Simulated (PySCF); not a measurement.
Gas-phase reaction: 2 InCl3 + H2 → 2 InCl2 + 2 HCl

Computed with PySCF (xtb for GFN2) and rigid-rotor harmonic-oscillator thermochemistry at 1 bar. † marks an energy on the PBE0/def2-TZVP geometry and frequencies; other levels use their own. Open shells (unrestricted): InCl2 (multiplicity 2); the rest are closed-shell singlets. GFN2 has no spin-polarisation term. In: scalar-relativistic def2 core potential, no spin-orbit coupling. InCl2: computed as isolated molecules; such fragments, hydroxides, amides, oligomers or adducts are transient or little studied in the gas.

r2SCAN/def2-TZVP† gives ΔH°(298 K) = 277 kJ.

**Question.** What do LDA/def2-TZVP†, GFN2-xTB, PBE0/def2-QZVP† give?

**Answer.** LDA/def2-TZVP†: 282 kJ; GFN2-xTB: 222 kJ; PBE0/def2-QZVP†: 263 kJ. For scale, ΔH°(298 K) is 277 kJ at this level, 298 kJ at ωB97M-V/def2-TZVP†, and runs from 222 to 310 kJ over the 18 levels computed.
